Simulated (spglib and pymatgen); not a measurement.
**Ba(BIr)2 in I4/mmm**

Space group I4/mmm (No. 139); a = 3.945 Å, b = 3.945 Å, c = 11.521 Å, α = 90.00°, β = 90.00°, γ = 90.00°

| atom | site | symmetry | x | y | z |
|---|---|---|---|---|---|
| Ba | 2a | 4/mmm | 0.0000 | 0.0000 | 0.0000 |
| B | 4e | 4mm | 0.0000 | 0.0000 | 0.3175 |
| Ir | 4d | -4m2 | 0.0000 | 0.5000 | 0.2500 |

Q: Expand the sites to the full conventional cell.

A: 10 atoms, in fractional coordinates:

```csv
atom,x,y,z
Ba,0.0000,0.0000,0.0000
Ba,0.5000,0.5000,0.5000
B,0.0000,0.0000,0.3175
B,0.0000,0.0000,0.6825
B,0.5000,0.5000,0.1825
B,0.5000,0.5000,0.8175
Ir,0.0000,0.5000,0.2500
Ir,0.0000,0.5000,0.7500
Ir,0.5000,0.0000,0.2500
Ir,0.5000,0.0000,0.7500
```

The structure is the DFT-relaxed one (GGA, GGA+U or r2SCAN) of Materials Project entry mp-12073. Analysis: spglib and pymatgen, 0.01 Å.
